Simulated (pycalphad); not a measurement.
An equivalent pycalphad script:

```python
from pycalphad import Database, equilibrium, calculate, variables as v
import numpy as np
db = Database('COST507.tdb')
comps = ['FE', 'TI', 'VA']
phases = ['BCC_A2', 'FCC_A1', 'FETI', 'HCP_A3', 'LAVES_C14', 'LIQUID']
eq = equilibrium(db, comps, phases, {v.X('TI'): 0.0207, v.T: np.arange(2150, 499, -50), v.P: 101325, v.N: 1}, output=['HM', 'SM'])
```

All values are pycalphad results on the COST 507 light-alloy database (1999) (1 atm), not direct measurements. The database dates from 1999; later assessments differ in places, in temperatures and in the compounds included. Phase fractions are per mole of atoms. Diffusion is slow at the low end, where real alloys seldom reach equilibrium.

Results at three of the temperatures:

```
T = 1400.00 K, P = 101325 Pa, N = 1 mol of atoms
G = -74475 J/mol, H = 40976 J/mol, S = 82.47 J/(mol K)  (SER reference)
chemical potentials (J/mol): Fe -72660, Ti -160326
phase             fraction      x(Fe)      x(Ti)
BCC_A2              1.0000     0.9793     0.0207
```

```
T = 1200.00 K, P = 101325 Pa, N = 1 mol of atoms
G = -58569 J/mol, H = 33117 J/mol, S = 76.40 J/(mol K)  (SER reference)
chemical potentials (J/mol): Fe -56852, Ti -139807
phase             fraction      x(Fe)      x(Ti)
BCC_A2              1.0000     0.9793     0.0207
```

```
T = 850.00 K, P = 101325 Pa, N = 1 mol of atoms
G = -34480 J/mol, H = 16319 J/mol, S = 59.76 J/(mol K)  (SER reference)
chemical potentials (J/mol): Fe -32881, Ti -110143
phase             fraction      x(Fe)      x(Ti)
BCC_A2              0.9623     0.9908     0.0092
LAVES_C14           0.0377     0.6862     0.3138
```

Changes of the phase set, refined by bisection:

| T (°C) | phases above | phases below |
|---|---|---|
| 1508.3 | liquid | bcc + liquid |
| 1465.7 | bcc + liquid | bcc |
| 730.2 | bcc | bcc + LAVES_C14 |

Database names, with the compositions (at.%) that they take in these runs: LAVES_C14: Fe 67-70 Ti 30-33. BCC_A2 is bcc.
